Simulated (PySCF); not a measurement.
Gas-phase reaction: 4 NH3 + C4H8 (trans-2-butene) → 4 CH3NH2

Energies from PySCF, thermal terms from the rigid-rotor harmonic-oscillator model, ideal gas at 1 bar. † marks an energy on the PBE0/def2-TZVP geometry and frequencies; other levels use their own. CCSD(T) freezes the core. 6-31G* has spherical d functions here. All species are closed-shell singlets. B3LYP is the form with VWN-RPA correlation. CCSD(T) isn't extrapolated to the basis-set limit.

```json
[
 {"level": "B3LYP/def2-TZVP†", "ΔH°(298 K), kJ": "93"},
 {"level": "BLYP/def2-TZVP†", "ΔH°(298 K), kJ": "104"},
 {"level": "CCSD(T)/def2-SVP†", "ΔH°(298 K), kJ": "…"},
 {"level": "HF/6-31G*", "ΔH°(298 K), kJ": "41"},
 {"level": "HF/def2-TZVP†", "ΔH°(298 K), kJ": "…"},
 {"level": "M06-2X/def2-TZVP†", "ΔH°(298 K), kJ": "78"},
 {"level": "PBE/def2-TZVP†", "ΔH°(298 K), kJ": "…"},
 {"level": "PBE0/def2-QZVP†", "ΔH°(298 K), kJ": "86"},
 {"level": "r2SCAN/def2-TZVP†", "ΔH°(298 K), kJ": "91"},
 {"level": "LDA/def2-TZVP†", "ΔH°(298 K), kJ": "…"},
 {"level": "ωB97X-V/def2-TZVP†", "ΔH°(298 K), kJ": "73"}
]
```

What belongs in the gaps?


- CCSD(T)/def2-SVP†, ΔH°(298 K), kJ: 69
- HF/def2-TZVP†, ΔH°(298 K), kJ: 84
- PBE/def2-TZVP†, ΔH°(298 K), kJ: 87
- LDA/def2-TZVP†, ΔH°(298 K), kJ: 60
